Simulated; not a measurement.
Consider the energy of the reaction as written. Reaction: C (graphite) + 2 Te (P3₁21) + 2 V (bcc) → cell A. Negative: the products are lower in energy.

Cell A: a slab of composition V2Te2C, 5 atoms, hexagonal cell of 3.41 Å (10.1 Å²), symmetry P-3m1 within 0.02 Å, 5.7 Å thick under 16 Å of vacuum, in-plane vectors held at the given values, so it may be strained; planes from bottom to top: Te | V | C | V | Te; a model cell; partly filled levels (a metallic host or states in the gap) with PBE; spin state with PBE: no moments, k-point mesh 10×10×1.
```
V2CTe2
1.0
    3.41000     0.00000     0.00000
    1.70500     2.95315     0.00000
    0.00000     0.00000    21.75359
C V Te
1 2 2
Direct
  0.00000   0.00000   0.50000
  0.33333   0.33333   0.54318
  0.66667   0.66667   0.45682
  0.66667   0.66667   0.63050
  0.33333   0.33333   0.36950
```

Reference: C (graphite, P6₃/mmc), 4 atoms in the cell, k-point mesh 18×18×6 on the run's own vectors. Conventional cell: a = b = 2.4650 Å, c = 6.7419 Å, α = β = 90.00°, γ = 120.00°.

Reference: Te (P3₁21), 3 atoms in the cell, k-point mesh 12×12×6 on the run's own vectors. Conventional cell: a = b = 4.3164 Å, c = 5.9666 Å, α = β = 90.00°, γ = 120.00°.

Reference: V (bcc, Im-3m), 1 atom in the cell; spin state with PBE: no moments, k-point mesh 28×28×28 on the run's own vectors. Conventional cell: a = 2.952 Å, b = 2.952 Å, c = 2.952 Å, α = 90.00°, β = 90.00°, γ = 90.00°.

Plane-wave PAW calculations with the program, its default PAW set, cutoff 420 eV, 500 eV for r2SCAN. The structures are at rest with PBE+D3(BJ), within the held lattices; other levels are single points on them. Neutral cells; Fermi-Dirac smearing of at most 0.10 eV in the solids, energies taken to zero width. The lattices are those relaxed with PBE+D3(BJ) or held as stated, so at other levels the solids can be strained, which adds to the spread. A dispersion term (D3(BJ), or D4 for r2SCAN) was computed beside these levels and is taken off wherever the name lacks it. No zero-point or thermal terms. No structure search was made; lower ones may exist. The runs are scalar-relativistic, without spin-orbit coupling. No Hubbard U is applied. Values are for these cell sizes. Cell A has symmetry P-3m1 within 0.02 Å and got no random move, so less symmetric positions, which may lie lower, weren't tried.

Question: Predict the value from r2SCAN.

Answer: -1.74 eV, for C (graphite) + 2 Te (P3₁21) + 2 V (bcc) → cell A.

Question: List the value at the remaining levels and say how far they part.

Answer: 
| Functional | value (eV) | less r2SCAN |
|---|---|---|
| PBE | -1.57 | 0.17 |
| PBE+D3(BJ) | -1.04 | 0.70 |
| r2SCAN+D4 | -1.65 | 0.09 |

The levels shown span 0.70 eV, from r2SCAN (-1.74) to PBE+D3(BJ) (-1.04).
